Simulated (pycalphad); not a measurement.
CALPHAD calculation (pycalphad, COST 507 light-alloy database (1999)), 1 atm. The database dates from 1999; later assessments differ in places, in temperatures and in the compounds included. Phase fractions are per mole of atoms.

Question: Give the equilibrium state of Cu-53.41Zn (wt.%) at 577 °C.

Answer: bcc, fraction 0.647, with 51.3 Zn wt.%; CUZN_GAMMA, fraction 0.353, with 57.2 Zn wt.%.

Question: Give the equilibrium state of Cu-53.41Zn (wt.%) at 417 °C.

Answer: CUZN_GAMMA, fraction 0.530, with 56.9 Zn wt.%; ordered bcc (B2), fraction 0.470, with 49.5 Zn wt.%.

Database names, with the compositions (at.%) that they take in these runs: CUZN_GAMMA: Zn 56-61 Cu 39-44.
